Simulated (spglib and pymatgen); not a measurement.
```
K2HfF6
1.0
    6.52045     0.00000     0.00000
   -3.26022     5.64688     0.00000
    0.00000     0.00000     3.50025
K Hf F
2 1 6
Direct
  0.66667   0.33333   0.50000
  0.33333   0.66667   0.50000
  0.00000   0.00000   0.00000
  0.00000   0.21636   0.50000
  0.21636   0.00000   0.50000
  0.78364   0.78364   0.50000
  0.68180   0.00000   0.00000
  0.31820   0.31820   0.00000
  0.00000   0.68180   0.00000
```

### Question
Give the reciprocal lattice vectors (with 2π) and the volume of the Brillouin zone.

### Answer
rows in 1/Å:
```
0.9636  0.5563  0.0000
0.0000  1.1127  0.0000
0.0000  0.0000  1.7951
```

Zone volume 1.925 Å⁻³.

### Question
Reduce the Γ-centred 4×4×6 Monkhorst–Pack mesh by symmetry and time reversal: how many points are left?

### Answer
16 of 96.

### Question
Which high-symmetry points and path would a band plot use?

### Answer
Several could match; the one computed here: the path of Hinuma et al. (seekpath, lattice type hP2): Γ–M, M–K, K–Γ, Γ–A, A–L, L–H, H–A, L–M, H–K.

```json
[
 {"point": "Γ", "k1": "0.0000", "k2": "0.0000", "k3": "0.0000"},
 {"point": "M", "k1": "0.5000", "k2": "0.0000", "k3": "0.0000"},
 {"point": "K", "k1": "0.3333", "k2": "0.3333", "k3": "0.0000"},
 {"point": "A", "k1": "0.0000", "k2": "0.0000", "k3": "0.5000"},
 {"point": "L", "k1": "0.5000", "k2": "0.0000", "k3": "0.5000"},
 {"point": "H", "k1": "0.3333", "k2": "0.3333", "k3": "0.5000"}
]
```

Structure: Materials Project mp-8415, relaxed with DFT. Analysis: spglib and pymatgen, 0.01 Å.
